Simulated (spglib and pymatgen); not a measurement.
```yaml
crystal:
  lattice:
    - [5.59196, 0.00000, 0.00000]
    - [0.00000, 5.79491, 0.00000]
    - [-5.58638, 0.00000, 7.94997]
  atoms:
    - { symbol: La, position: [0.23719, 0.05724, 0.25079] }
    - { symbol: La, position: [0.76281, 0.94276, 0.74921] }
    - { symbol: La, position: [0.76281, 0.55724, 0.24921] }
    - { symbol: La, position: [0.23719, 0.44276, 0.75079] }
    - { symbol: Zn, position: [0.50000, 0.00000, 0.00000] }
    - { symbol: Zn, position: [0.50000, 0.50000, 0.50000] }
    - { symbol: Rh, position: [0.00000, 0.50000, 0.00000] }
    - { symbol: Rh, position: [0.00000, 0.00000, 0.50000] }
    - { symbol: O, position: [0.34020, 0.47214, 0.24622] }
    - { symbol: O, position: [0.65980, 0.52786, 0.75378] }
    - { symbol: O, position: [0.65980, 0.97214, 0.25378] }
    - { symbol: O, position: [0.34020, 0.02786, 0.74622] }
    - { symbol: O, position: [0.75423, 0.19824, 0.54948] }
    - { symbol: O, position: [0.24577, 0.80176, 0.45052] }
    - { symbol: O, position: [0.24577, 0.69824, 0.95052] }
    - { symbol: O, position: [0.75423, 0.30176, 0.04948] }
    - { symbol: O, position: [0.85789, 0.79135, 0.05077] }
    - { symbol: O, position: [0.14211, 0.20865, 0.94923] }
    - { symbol: O, position: [0.14211, 0.29135, 0.44923] }
    - { symbol: O, position: [0.85789, 0.70865, 0.55077] }
```

**Question.** Give it as an XYZ file.

**Answer.** 
```xyz
20
Lattice="5.5920 0.0000 0.0000 0.0000 5.7949 0.0000 -5.5864 0.0000 7.9500" Properties=species:S:1:pos:R:3 pbc="T T T"
La    -0.0747     0.3317     1.9938
La     0.0802     5.4632     5.9562
La     2.8734     3.2292     1.9812
La    -2.8678     2.5658     5.9688
Zn     2.7960     0.0000     0.0000
Zn     0.0028     2.8975     3.9750
Rh     0.0000     2.8975     0.0000
Rh    -2.7932     0.0000     3.9750
O      0.5269     2.7360     1.9574
O     -0.5213     3.0589     5.9925
O      2.2719     5.6335     2.0175
O     -2.2663     0.1614     5.9324
O      1.1480     1.1488     4.3683
O     -1.1424     4.6461     3.5816
O     -3.9356     4.0462     7.5566
O      3.9412     1.7487     0.3934
O      4.5137     4.5858     0.4036
O     -4.5081     1.2091     7.5463
O     -1.7149     1.6883     3.5714
O      1.7205     4.1066     4.3786
```

Coordinates from mp-10321 of the Materials Project (computed, not measured). By spglib and pymatgen, symprec 0.01 Å.
